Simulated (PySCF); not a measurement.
Stepwise substitution at one centre (Sn Br-C2H5). Gas-phase values, no solvent. One relaxed conformer stands for each flexible species; it need not be the lowest. Strings in code marks are SMILES.

Computed with PySCF 2.14.0 with PBE-D3(BJ)/def2-TZVP // B3LYP-D3(BJ)/def2-SVP. Excitations are Tamm–Dancoff values on a coarser integration grid. The basis has no diffuse functions, so Rydberg states are missing or too high.

```tsv
species	T1 excitation (TDA) (eV)	LUMO (eV)	S1–T1 gap (TDA) (eV)	HOMO–LUMO gap (eV)	S1 oscillator strength
0 of 4 Br replaced by C2H5 (`[Br][Sn]([Br])([Br])[Br]`)	–	-4.58	–	3.03	0.000
1 of 4 Br replaced by C2H5 (`[CH2]([Sn]([Br])([Br])[Br])C` (C–C–Sn–Br torsion 60°))	3.48	-3.48	0.30	3.65	0.000
2 of 4 Br replaced by C2H5 (`C[CH2][Sn]([Br])([Br])[CH2]C` (C–C–Sn–Br torsion 165°, Br–Sn–C–C torsion -58°))	4.04	-2.25	0.63	4.28	0.069
4 of 4 Br replaced by C2H5 (`C[CH2][Sn]([CH2]C)([CH2]C)[CH2]C`)	5.39	-0.27	0.31	5.56	0.021
```
